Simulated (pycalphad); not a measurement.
# Effect of Ni content in Cu-Ni

All values are pycalphad results on the COST 507 light-alloy database (1999) (1 atm), not direct measurements. These are 1990s assessments: newer ones move some temperatures and phases. Amounts are mole fractions of atoms.

```
alloy              liquidus (°C)  first solid  solidus (°C)  phases at 702 °C
-----------------  -------------  -----------  ------------  ----------------
Cu-3.827Ni (wt.%)           1109          fcc          1101          fcc 1.00
Cu-7.668Ni (wt.%)           1133          fcc          1117          fcc 1.00
Cu-11.53Ni (wt.%)           1155          fcc          1132          fcc 1.00
Cu-15.43Ni (wt.%)           1177          fcc          1147          fcc 1.00
Cu-47.52Ni (wt.%)           1310          fcc          1260          fcc 1.00
Cu-64.2Ni (wt.%)            1359          fcc          1322          fcc 1.00
```
